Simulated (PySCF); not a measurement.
Gas-phase reaction: C₂H₂ (acetylene) + C₄H₆ (butadiene) → 2 C₃H₄ (propyne)

Energies from PySCF (xtb for GFN2), thermal terms from the rigid-rotor harmonic-oscillator model, ideal gas at 1 bar. Table values come from the NASA 1993 polynomials. † marks an energy on the PBE0/def2-TZVP geometry and frequencies; other levels use their own. MP2 and CCSD(T) freeze the core. 6-31G* has spherical d functions here. All species are closed-shell singlets. B3LYP is the form with VWN-RPA correlation. MP2 isn't extrapolated to the basis-set limit. CCSD(T) isn't extrapolated to the basis-set limit.

| level | ΔH°(298 K), kJ |
|---|---|
| table | 30.8 |
| B3LYP/6-31G* | [?] |
| CCSD(T)/def2-SVP† | 33.0 |
| GFN2-xTB | -15.8 |
| HF/6-31G* | [?] |
| M06-2X/def2-TZVP† | [?] |
| MP2/def2-TZVPP† | [?] |
| PBE0/def2-QZVP† | 27.4 |
| PBE0/def2-TZVP | 26.9 |
| ωB97M-V/def2-TZVP† | 26.4 |

Problem. Fill in the missing entries.

Solution. 
- B3LYP/6-31G*, ΔH°(298 K), kJ: 28.9
- HF/6-31G*, ΔH°(298 K), kJ: 22.0
- M06-2X/def2-TZVP†, ΔH°(298 K), kJ: 20.4
- MP2/def2-TZVPP†, ΔH°(298 K), kJ: 17.9
